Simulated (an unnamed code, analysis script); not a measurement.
## Easy axis and orbital moments of FeBiO3

Which way do the moments of FeBiO3 point, and how firm is the answer?

Calculated with the unnamed code; PBEsol, PAW set soft_1 (files made for PBE).

## 1. The structure

The structure is trigonal, space group R3c (No. 161). The conventional cell has a = 5.588 Å, b = 5.588 Å, c = 13.867 Å, α = 90.00°, β = 90.00°, γ = 120.00°. Nearest to Fe lie 6 O at 1.94 to 2.12 Å. Bi has 6 O at 2.31 to 2.52 Å nearest. Nearest to O lie 2 Fe at 1.94 to 2.12 Å and 2 Bi at 2.31 to 2.52 Å. Farther neighbours and most contacts between anions are not listed.

The cell of this run holds 10 atoms, 2 of them with a starting moment; values «a cell» refer to the cell of the run in question.

## 2. Collinear start 1: ferro ++

The order that a run ends on hangs on its start, so several orders are typed and the lowest is carried on.

Contents of input.yaml:

```yaml
crystal:
  lattice:
    - [2.7938, 1.6130011821, 4.6223333333]
    - [-2.7938, 1.6130011821, 4.6223333333]
    - [0.0, -3.2260023641, 4.6223333333]
  atoms:
    - { symbol: Fe, position: [0.2212, 0.2212, 0.2212], spin: 4.0 }
    - { symbol: Fe, position: [0.7212, 0.7212, 0.7212], spin: 4.0 }
    - { symbol: Bi, position: [0.0, 0.0, 0.0] }
    - { symbol: Bi, position: [0.5, 0.5, 0.5] }
    - { symbol: O, position: [0.3973, 0.5233, 0.9423] }
    - { symbol: O, position: [0.9423, 0.3973, 0.5233] }
    - { symbol: O, position: [0.5233, 0.9423, 0.3973] }
    - { symbol: O, position: [0.4423, 0.0233, 0.8973] }
    - { symbol: O, position: [0.0233, 0.8973, 0.4423] }
    - { symbol: O, position: [0.8973, 0.4423, 0.0233] }
magnetization:
  spin_polarized: true
kpoints:
  mp_grid: { grid: [4, 4, 4] }
hamiltonian:
  xc: pbesol
  pseudopotentials: { kind: paw, paw: { folder: soft_1 }, xc_functional: pbe }
scf:
  occupations: { method: fermi_dirac, width: 0.05 }
  max_iter: 120
  convergence: { dr2_threshold: 1.0e-08 }
  lower_state_search: "off"
output:
  write_density: true
  write_potential: true
  elf: true
  volumetric_format: npy
```

On the command line:

```bash
$ dft run input.yaml --threads 1 --pin off --max-ram 2560MiB --backend cpu --events-out ev --progress --plain --runs-dir out
```

Numbers of over 12 decimals in the logs are rounded to 6 here.

The program printed:

```text
Engine: dft, aarch64-unknown-linux-gnu
Pseudopotentials: kind: paw
Pseudopotential: Fe, paw, valence charge 16, recommended cutoff 420 eV (normal), soft_1/Fe.paw
Pseudopotential: Bi, paw, valence charge 15, recommended cutoff 420 eV (normal), soft_1/Bi.paw
Pseudopotential: O, paw, valence charge 6, recommended cutoff 420 eV (normal), soft_1/O.paw
Functional definition: PBEsol
  exchange = pbesol_x
  correlation = pbesol_c
Crystal: 10 atoms, lattice volume = 124.981 Å³
Basis set: ecut = 420 eV, 2427 PW (Γ)
Bands: 64, of which v1, the nominal top of the filled ones, is band 49 counted from 1 (48 counted from 0)
Symmetry: 6 space group operations
Space group: R3c (ITA 161), of the structure as read, at distance tolerance 5.0e-5 Å
Magnetic group: BNS 161.69 (UNI 1299), of the structure as read, at distance tolerance 5.0e-5 Å
k-points: 13 of 64 (time reversal used)
Non-local potential: Fe, projectors of the file, l = 0: 3, l = 1: 2, l = 2: 3, l = 3: 1
Non-local potential: Bi, projectors of the file, l = 0: 2, l = 1: 2, l = 2: 2, l = 3: 1
Non-local potential: O, projectors of the file, l = 0: 2, l = 1: 2, l = 2: 1
PAW form: soft (Blöchl's): semilocal exchange-correlation on the pseudo side does not see the compensation charge
PAW frozen core: Fe, regenerated for the run's functional, and the local potential with it (the file was generated under x = pbe(κ = 0.804, μ = 0.219515), c = pbe(β = 0.066725))
PAW frozen core: Bi, regenerated for the run's functional, and the local potential with it (the file was generated under x = pbe(κ = 0.804, μ = 0.219515), c = pbe(β = 0.066725))
PAW frozen core: O, regenerated for the run's functional, and the local potential with it (the file was generated under x = pbe(κ = 0.804, μ = 0.219515), c = pbe(β = 0.066725))
PAW one-centre angular grid: Fe, 590 points (default); XC on 64 Gauss nodes
PAW one-centre angular grid: Bi, 590 points (default); XC on 64 Gauss nodes
PAW one-centre angular grid: O, 110 points (default); XC on 64 Gauss nodes
Initial density: superposition of atomic densities (chi_scale 0.1, normalization cell, long waves kept (reshape's long-wave potential 0.01 eV rms))
Starting moments: Σ|m| = 8 μB on 2 of 10 sites
Initial wavefunctions: pseudopotential atomic-orbital guess
Functional: x = pbesol(κ = 0.804, μ = 0.123457), c = pbesol(β = 0.046)
SCF iter   1: F=—  HF=-36754.545302 eV  |F-HF|=—  |Δ(HF+E_count)|=         —  Δρ=2.43e-1 (↑5.55e-2 ↓2.43e-1)  dr2=1.05e2  dr2_m=1.38e1  M=2.974 μB ∫|m|=3.087 μB  β_m=0.30  ethr=3.10e-3  ⟨swp⟩=6.0  Hψ=5919  notcnv=0  defer=11
preconditioner: auto → Kerker (q_TF=auto, 2.620 Å⁻¹)  [metal: Δε(μ)=0.027 eV  Ē_g=15.302 eV  σ=0.050 eV  W_gap=0.13  n_scr=32 (ndim 8)  ℏωp=30.1 eV  f_vac=0.000  D(μ)=8.46/eV (n_scr^D=88)]
spin=Collinear: Kerker preconditioning applied to the charge; magnetization (m = ρ↑ − ρ↓) channel mixes plain (no charge-response kernel on spin).
SCF iter   2: F=—  HF=-36752.316302 eV  |F-HF|=—  |Δ(HF+E_count)|=    2.23e0  Δρ=9.09e-2 (↑6.23e-2 ↓9.09e-2)  dr2=2.10e1  dr2_m=7.83e-1  M=9.307 μB ∫|m|=9.307 μB  β_m=0.30  ethr=3.10e-3  ⟨swp⟩=3.9  Hψ=3973  notcnv=0  defer=111
SCF iter   3: F=—  HF=-36748.787995 eV  |F-HF|=—  |Δ(HF+E_count)|=    3.53e0  Δρ=3.62e-2 (↑3.39e-2 ↓3.62e-2)  dr2=4.46e0  dr2_m=1.10e-1  M=8.638 μB ∫|m|=8.638 μB  β_m=0.30  ethr=3.10e-3  ⟨swp⟩=2.6  Hψ=3549  notcnv=0  defer=109
SCF iter   4: F=—  HF=-36749.246084 eV  |F-HF|=—  |Δ(HF+E_count)|=   4.58e-1  Δρ=6.83e-2 (↑1.69e-2 ↓6.83e-2)  dr2=7.41e0  dr2_m=1.06e0  M=7.429 μB ∫|m|=7.433 μB  β_m=0.30  ethr=3.10e-3  ⟨swp⟩=2.6  Hψ=3562  notcnv=0  defer=119
SCF iter   5: F=—  HF=-36748.432219 eV  |F-HF|=—  |Δ(HF+E_count)|=   8.14e-1  Δρ=1.35e-2 (↑1.33e-2 ↓1.35e-2)  dr2=7.36e-1  dr2_m=1.90e-2  M=8.407 μB ∫|m|=8.408 μB  β_m=0.30  ethr=3.10e-3  ⟨swp⟩=2.5  Hψ=3121  notcnv=0  defer=111
Mixer restart at iter 5: flushing history
spin-set hold released at iteration 5 (the charge has settled, or the pull on large starting moments outlasts its swing): the magnetisation degrees of freedom join the quasi-Newton model from the next iteration; the mixer history was flushed
SCF iter   6: F=—  HF=-36748.349640 eV  |F-HF|=—  |Δ(HF+E_count)|=   8.26e-2  Δρ=8.67e-3 (↑8.24e-3 ↓8.67e-3)  dr2=4.01e-2  dr2_m=6.99e-2  M=8.084 μB ∫|m|=8.087 μB  β_m=0.32  ethr=7.51e-4  ⟨swp⟩=2.0  Hψ=2344  notcnv=0  defer=115
SCF iter   7: F=—  HF=-36748.363408 eV  |F-HF|=—  |Δ(HF+E_count)|=   1.38e-2  Δρ=7.21e-3 (↑7.21e-3 ↓6.93e-3)  dr2=2.73e-2  dr2_m=5.05e-2  M=8.027 μB ∫|m|=8.032 μB  β_m=0.13  ethr=4.09e-5  ⟨swp⟩=2.0  Hψ=2035  notcnv=0  defer=115
SCF iter   8: F=—  HF=-36748.372237 eV  |F-HF|=—  |Δ(HF+E_count)|=   8.83e-3  Δρ=6.36e-3 (↑6.36e-3 ↓5.30e-3)  dr2=2.17e-2  dr2_m=3.42e-2  M=7.984 μB ∫|m|=7.991 μB  β_m=0.25  ethr=2.79e-5  ⟨swp⟩=1.6  Hψ=1634  notcnv=0  defer=115
SCF iter   9: F=—  HF=-36748.387787 eV  |F-HF|=—  |Δ(HF+E_count)|=   1.55e-2  Δρ=3.77e-3 (↑3.77e-3 ↓2.16e-3)  dr2=1.04e-2  dr2_m=8.55e-3  M=7.862 μB ∫|m|=7.874 μB  β_m=0.62  ethr=2.21e-5  ⟨swp⟩=2.0  Hψ=2157  notcnv=0  defer=115
SCF iter  10: F=—  HF=-36748.391862 eV  |F-HF|=—  |Δ(HF+E_count)|=   4.08e-3  Δρ=1.10e-3 (↑6.60e-4 ↓1.10e-3)  dr2=5.09e-4  dr2_m=7.82e-4  M=7.730 μB ∫|m|=7.746 μB  β_m=0.81  ethr=1.06e-5  ⟨swp⟩=2.0  Hψ=2396  notcnv=0  defer=115
SCF iter  11: F=—  HF=-36748.392063 eV  |F-HF|=—  |Δ(HF+E_count)|=   2.01e-4  Δρ=3.70e-4 (↑2.01e-4 ↓3.70e-4)  dr2=2.22e-4  dr2_m=5.90e-5  M=7.741 μB ∫|m|=7.758 μB  β_m=0.91  ethr=5.19e-7  ⟨swp⟩=1.5  Hψ=1883  notcnv=0  defer=115
SCF iter  12: F=—  HF=-36748.392083 eV  |F-HF|=—  |Δ(HF+E_count)|=   2.00e-5  Δρ=7.51e-5 (↑4.82e-5 ↓7.51e-5)  dr2=1.20e-5  dr2_m=2.18e-6  M=7.746 μB ∫|m|=7.762 μB  β_m=0.95  ethr=2.27e-7  ⟨swp⟩=2.0  Hψ=2173  notcnv=0  defer=115
SCF iter  13: F=—  HF=-36748.392079 eV  |F-HF|=—  |Δ(HF+E_count)|=   3.75e-6  Δρ=3.23e-5 (↑1.89e-5 ↓3.23e-5)  dr2=2.44e-6  dr2_m=1.22e-7  M=7.746 μB ∫|m|=7.762 μB  β_m=0.87  ethr=1.22e-8  ⟨swp⟩=2.9  Hψ=3026  notcnv=0  defer=115
SCF iter  14: F=—  HF=-36748.392080 eV  |F-HF|=—  |Δ(HF+E_count)|=   3.46e-7  Δρ=9.28e-6 (↑9.28e-6 ↓5.36e-6)  dr2=3.14e-7  dr2_m=2.06e-8  M=7.746 μB ∫|m|=7.762 μB  β_m=0.91  ethr=2.49e-9  ⟨swp⟩=2.0  Hψ=2805  notcnv=0  defer=115
SCF iter  15: F=—  HF=-36748.392080 eV  |F-HF|=—  |Δ(HF+E_count)|=   1.58e-8  Δρ=2.53e-6 (↑2.53e-6 ↓2.43e-6)  dr2=6.45e-8  dr2_m=8.50e-10  M=7.746 μB ∫|m|=7.762 μB  β_m=0.95  ethr=3.21e-10  ⟨swp⟩=2.1  Hψ=1984  notcnv=0  defer=115
SCF iter  16: F=-36748.392080 eV  HF=-36748.392080 eV  |F-HF|=5.44e-9  |Δ(HF+E_count)|=   3.35e-9  Δρ=2.51e-6 (↑6.65e-7 ↓2.51e-6)  dr2=9.54e-9  dr2_m=1.57e-9  M=7.746 μB ∫|m|=7.762 μB  ethr=1.02e-11  ⟨swp⟩=9.0  Hψ=5841  notcnv=0
SCF 1 converged in 16 iterations: F = -36748.392080 eV  dr2 = 9.54e-9
  greatest PAW one-centre occupation: 1.002 electrons in one spin orbital (limit 2), on the Fe atom at site 1 (counted from 0), in its partial waves of l = 1
SCF converged after 16 iterations
Magnetization: 7.7455 μB (52.8728 up, 45.1272 down)
Absolute magnetization: 7.7618 μB (∫|ρ↑−ρ↓|, with the PAW one-centre terms)
Spin contamination: 0.0718 ħ² per cell (⟨S²⟩ above its minimum at these occupations)
Per-site moments (μB) at R_I (Å): [(3.055402, 0.800405), (3.055402, 0.800405), (0.013445, 0.954610), (0.013445, 0.954610), (0.131291, 0.800405), (0.131291, 0.800405), (0.131291, 0.800405), (0.131291, 0.800405), (0.131291, 0.800405), (0.131291, 0.800405)]
Free energy (F): -36748.392080 eV
Harris-Foulkes:  -36748.392080 eV  (|F-HF|=5.44e-9)
Internal energy: -36748.338925 eV  (E = F + TS)
E sigma→0 (E₀):  -36748.365502 eV
Entropy (-TS):   -0.053154 eV (-5.315 meV/atom)
Fermi energy:    12.043276 eV
--- Per-component energies (eV) ---
  E_band       = -740.845844
  E_kinetic    = 2147.009460
  E_local      = -9687.981295  (includes V_loc(G=0)·N_el)
  E_nonlocal   = 1724.349045
  E_hartree    = 3817.350663
  E_xc         = -941.989216
  E_vxc        = -1085.330301  (∫ρ·V_xc dr)
  E_paw        = -24647.792527  (= ΣΔE_a)
  E_vpaw       = -1473.590886  (= ΣTr[D̂ρ^β])
  E_aug_tail   = 0.002981  (compensation charges beyond the density's cutoff)
  E_ewald      = -9160.037755
  E_core_change = 0.749720  (= ΣΔE_core)
  E_smearing   = -0.053154  (= −TS)
  E_closure    = 0.000000  (closes the sum)
  Σ components = -36748.392080   (vs F -36748.392080, Δ=0.00e0)
--- Band table (eV; the first three rows and the last of 26) ---
  k-point 0 ↑: bands = [... 45 lower, 9.3967, 9.6426, 9.6426, 9.8584, 10.1242, 10.1447, 10.1447, 12.7940, ... 11 higher]
  k-point 1 ↑: bands = [... 45 lower, 9.2623, 9.4131, 9.6737, 10.1944, 10.2412, 10.7087, 10.8296, 12.3870, ... 11 higher]
  k-point 2 ↑: bands = [... 45 lower, 9.0147, 9.6216, 9.6216, 10.3683, 10.3683, 11.4929, 11.4929, 11.6723, ... 11 higher]
  k-point 12 ↓: bands = [... 45 lower, 12.2646, 12.2711, 12.2711, 12.2711, 12.2711, 14.0050, 14.0050, 14.0050, ... 11 higher]
```

Elapsed: 29 s, on 1 thread of Arm Neoverse V2, shared host; peak memory 0.42 GiB.

It ends ferromagnetic, with 3.06 μB on the largest site.

## 3. Collinear start 2: antiferro +-

A self-consistent run from these starting moments shows which magnetic state they lead to.

input.yaml, as its differences from that of step 2:

```diff
@@ -7,3 +7,3 @@
     - { symbol: Fe, position: [0.2212, 0.2212, 0.2212], spin: 4.0 }
-    - { symbol: Fe, position: [0.7212, 0.7212, 0.7212], spin: 4.0 }
+    - { symbol: Fe, position: [0.7212, 0.7212, 0.7212], spin: -4.0 }
     - { symbol: Bi, position: [0.0, 0.0, 0.0] }
@@ -28,6 +28 @@
   lower_state_search: "off"
-output:
-  write_density: true
-  write_potential: true
-  elf: true
-  volumetric_format: npy
```

The program printed:

```text
[...]
Crystal: 10 atoms, lattice volume = 124.981 Å³
Basis set: ecut = 420 eV, 2427 PW (Γ)
Bands: 64, of which v1, the nominal top of the filled ones, is band 49 counted from 1 (48 counted from 0)
Symmetry: 3 space group operations
[...]
k-points: 14 of 64 (time reversal used)
[...]
Starting moments: Σ|m| = 8 μB on 2 of 10 sites
[...]
Per-site moments (μB) at R_I (Å): [(3.424537, 0.800405), (-3.424535, 0.800405), (-0.000722104, 0.954610), (0.000722008, 0.954610), (0.064915, 0.800405), (0.064915, 0.800405), (0.064915, 0.800405), (-0.064916, 0.800405), (-0.064916, 0.800405), (-0.064916, 0.800405)]
Free energy (F): -36749.009392 eV
[...]
Internal energy: -36749.009346 eV  (E = F + TS)
E sigma→0 (E₀):  -36749.009369 eV
Entropy (-TS):   -0.000046 eV (-0.005 meV/atom)
Fermi energy:    11.835766 eV
[...]
[key lines of the parts left out:]
SCF converged after 15 iterations
Magnetization: 0.0000 μB (49.0000 up, 49.0000 down)
```

It took 25 s on 1 thread; peak memory 0.44 GiB.

It ends antiferromagnetic, with 3.42 μB on the largest site.

## 4. Which start is lowest

| typed order | atoms | final state | energy (meV/atom) | largest moment (μB) |
| --- | --- | --- | --- | --- |
| ferro ++ | 10 | ferromagnetic | 61.73 | 3.06 |
| antiferro +- | 10 | antiferromagnetic | 0.00 | 3.42 |

The session goes on from the lowest state with moments found, typed antiferro +-.

Spin moment in the atom's sphere by atom:

| atom | spin moment in the atom's sphere (μB) |
| --- | --- |
| Fe1 | 3.42 |
| Fe2 | -3.42 |
| Bi3 | 0.00 |
| Bi4 | 0.00 |
| O5 | 0.06 |
| O6 | 0.06 |
| O7 | 0.06 |
| O8 | -0.06 |
| O9 | -0.06 |
| O10 | -0.06 |

Tables count atoms from 1; parts of the log count from 0.

## 5. Moments along [001], mesh 3×3×3

Spin–orbit coupling ties the moments to the lattice. One self-consistent run is made for each direction, alike in all else, and the energies are subtracted.

Contents of input.yaml:

```yaml
crystal:
  lattice:
    - [2.7938, 1.6130011821, 4.6223333333]
    - [-2.7938, 1.6130011821, 4.6223333333]
    - [0.0, -3.2260023641, 4.6223333333]
  atoms:
    - { symbol: Fe, position: [0.2212, 0.2212, 0.2212], spin: 3.42, spin_axis: [0.0, 0.0, -1.0] }
    - { symbol: Fe, position: [0.7212, 0.7212, 0.7212], spin: 3.42, spin_axis: [0.0, 0.0, 1.0] }
    - { symbol: Bi, position: [0.0, 0.0, 0.0] }
    - { symbol: Bi, position: [0.5, 0.5, 0.5] }
    - { symbol: O, position: [0.3973, 0.5233, 0.9423] }
    - { symbol: O, position: [0.9423, 0.3973, 0.5233] }
    - { symbol: O, position: [0.5233, 0.9423, 0.3973] }
    - { symbol: O, position: [0.4423, 0.0233, 0.8973] }
    - { symbol: O, position: [0.0233, 0.8973, 0.4423] }
    - { symbol: O, position: [0.8973, 0.4423, 0.0233] }
kpoints:
  mp_grid: { grid: [3, 3, 3] }
hamiltonian:
  xc: pbesol
  pseudopotentials: { kind: paw_fr, paw: { folder: soft_1 }, xc_functional: pbe }
scf:
  occupations: { method: fermi_dirac, width: 0.05 }
  max_iter: 120
  convergence: { dr2_threshold: 1.0e-08 }
  lower_state_search: "off"
basis:
  ecutwfc: 420.0
magnetization:
  noncollinear: true
  spin_orbit: true
output:
  hubbard: { sites: [{ species: Fe, l: d }] }
  write_density: true
  write_potential: true
  elf: true
  volumetric_format: npy
```

The program printed:

```text
[...]
Crystal: 10 atoms, lattice volume = 124.981 Å³
Basis set: ecut = 420 eV, 2427 PW (Γ)
Bands: 118, of which v1, the nominal top of the filled ones, is band 98 counted from 1 (97 counted from 0)
Symmetry: 6 space group operations
[...]
k-points: 10 of 27
Projection manifold: j_resolved (fully-relativistic pseudo-atomic orbitals)
[...]
Starting moments: Σ|m| = 6.84 μB on 2 of 10 sites
[...]
SCF iter   1: F=—  HF=-36837.548741 eV  |F-HF|=—  |Δ(HF+E_count)|=         —  Δρ=2.95e-1  dr2=1.19e2  dr2_m=1.17e1  ethr=3.10e-3  |M|=9.70e-16 ∫|m|=2.77e0 μB  |m|>n=0.0e0 m-floor=0.0e0 τ_xc=2.0e-12 mc-row=0.0e0  β_m=0.30  ⟨swp⟩=5.5  Hψ=5080  notcnv=0  defer=8
[...]
spin=Noncollinear: Kerker preconditioning applied to the charge; magnetization (m_x, m_y, m_z) channels mix plain (no charge-response kernel on spin).
SCF iter   2: F=—  HF=-36833.943238 eV  |F-HF|=—  |Δ(HF+E_count)|=    3.61e0  Δρ=1.58e-1  dr2=2.36e1  dr2_m=2.21e0  ethr=3.10e-3  |M|=1.46e-15 ∫|m|=7.50e0 μB  |m|>n=0.0e0 m-floor=0.0e0 τ_xc=2.7e-4 mc-row=0.0e0  β_m=1.00  ⟨swp⟩=4.0  Hψ=2720  notcnv=0  defer=92
[...]
SCF iter   8: F=—  HF=-36830.340559 eV  |F-HF|=—  |Δ(HF+E_count)|=   9.93e-2  Δρ=3.31e-3  dr2=1.52e-2  dr2_m=4.49e-4  ethr=1.15e-4  |M|=9.55e-17 ∫|m|=7.98e0 μB  |m|>n=0.0e0 m-floor=0.0e0 τ_xc=2.4e-2 mc-row=0.0e0  β_m=0.30  ⟨swp⟩=2.0  Hψ=1455  notcnv=0  defer=60
[...]
spin-set hold released at iteration 8 (site moments contracting): the magnetisation degrees of freedom join the quasi-Newton model from the next iteration; the mixer history was flushed
SCF iter   9: F=—  HF=-36830.414624 eV  |F-HF|=—  |Δ(HF+E_count)|=   7.41e-2  Δρ=1.62e-3  dr2=1.98e-3  dr2_m=4.20e-4  ethr=1.55e-5  |M|=6.42e-17 ∫|m|=7.98e0 μB  |m|>n=0.0e0 m-floor=0.0e0 τ_xc=2.1e-2 mc-row=0.0e0  β_m=0.65  ⟨swp⟩=2.0  Hψ=2453  notcnv=0  defer=60
[...]
SCF iter  18: F=-36830.495995 eV  HF=-36830.495995 eV  |F-HF|=2.26e-9  |Δ(HF+E_count)|=   2.84e-9  Δρ=1.16e-6  dr2=3.29e-9  dr2_m=3.42e-11  ethr=1.02e-11  |M|=2.38e-16 ∫|m|=8.09e0 μB  |m|>n=0.0e0 m-floor=0.0e0 τ_xc=1.5e-2 mc-row=0.0e0  ⟨swp⟩=7.3  Hψ=3660  notcnv=0
SCF 1 converged in 18 iterations: F = -36830.495995 eV  dr2 = 3.29e-9
[...]
SCF converged after 18 iterations
Magnetization: |M| = 0.0000 μB,  M = (-0.0000, +0.0000, +0.0000) μB
Absolute magnetization: 8.0996 μB (∫|m|, with the PAW one-centre terms)
  site 0: m = (+0.0000, -0.0000, -3.4136) μB, |m| = 3.4136 μB  (R = 0.80 Å)
  site 1: m = (-0.0000, +0.0000, +3.4136) μB, |m| = 3.4136 μB  (R = 0.80 Å)
  site 2: m = (-0.0000, +0.0000, +0.0004) μB, |m| = 0.0004 μB  (R = 0.95 Å)
  site 3: m = (+0.0000, -0.0000, -0.0004) μB, |m| = 0.0004 μB  (R = 0.95 Å)
  site 4: m = (-0.0037, -0.0014, -0.0643) μB, |m| = 0.0644 μB  (R = 0.80 Å)
  site 5: m = (+0.0031, -0.0026, -0.0643) μB, |m| = 0.0644 μB  (R = 0.80 Å)
  site 6: m = (+0.0007, +0.0039, -0.0643) μB, |m| = 0.0644 μB  (R = 0.80 Å)
  site 7: m = (+0.0007, -0.0039, +0.0643) μB, |m| = 0.0644 μB  (R = 0.80 Å)
  site 8: m = (-0.0037, +0.0014, +0.0643) μB, |m| = 0.0644 μB  (R = 0.80 Å)
  site 9: m = (+0.0031, +0.0026, +0.0643) μB, |m| = 0.0644 μB  (R = 0.80 Å)
Free energy (F): -36830.495995 eV
[...]
Internal energy: -36830.495939 eV  (E = F + TS)
E sigma→0 (E₀):  -36830.495967 eV
Entropy (-TS):   -0.000056 eV (-0.006 meV/atom)
Fermi energy:    11.725655 eV
[...]
--- Band table (eV; the first three rows and the last of 10) ---
  k-point 0: bands = [... 94 lower, 10.7435, 10.7435, 10.7574, 10.7920, 12.1982, 12.1982, 12.2797, 12.3133, ... 16 higher]
  k-point 1: bands = [... 94 lower, 10.9991, 11.0307, 11.1158, 11.1416, 12.2330, 12.2978, 12.3567, 12.3890, ... 16 higher]
  k-point 2: bands = [... 94 lower, 10.9910, 11.0401, 11.1329, 11.1618, 12.2328, 12.2969, 12.3169, 12.3647, ... 16 higher]
  k-point 9: bands = [... 94 lower, 11.1228, 11.1228, 11.2976, 11.3330, 12.1881, 12.1881, 12.3265, 12.3521, ... 16 higher]
--- Occupation matrices: 2 shells (Löwdin-built; ε = 2.00e-2, provisional) ---
  Fe0 d_3D: site group C3 (3)
  Fe0 d_3D spinor Tr n = 6.1110  λ = 0.186 0.190 0.205 0.323 0.324 0.951 0.952 0.993 0.993 0.994  [3× z2 0.33 E1/2(0.67) | 2× xz 0.30 E1/2(0.50) | 2× xz 0.31 E1/2(0.50) | 3× z2 0.33 E1/2(0.67)]
  Fe1 d_3D: site group C3 (3)
[...]
Tr n, λ and their labels are of the run-group-symmetrised matrices; stabiliser: 6 of 12 elements of G0×{1,Θ} (closed), max defect 4.9e-15 at τ = 4.2e-3
```

It took 1.7 min on 1 thread; peak memory 0.86 GiB.

It ends antiferromagnetic, with 3.41 μB on the largest site. The orbital moment of Fe no. 1 has a size of 0.027 μB.

Orbital moment of the d or f shell by atom:

| atom | x (μB) | y (μB) | z (μB) | size |
| --- | --- | --- | --- | --- |
| Fe1 | 0.0000 | 0.0000 | -0.0266 | 0.0266 |
| Fe2 | 0.0000 | 0.0000 | 0.0266 | 0.0266 |

(Part 1 of 2 ends here.)

[Logs and program files are shortened in this print: banners, set-up blocks, solver, clock and traceback lines can be left out without a mark of their own.]

[Logs are printed without paths, hosts, clocks, repeated set-up lines and the standing remarks that a program may print on its own settings, such as how far it seeks lower states.]

[Hosts, paths, dates, database ids (printed as entryN), source tags and the programs' standing remarks are cut or masked in the printed files.]
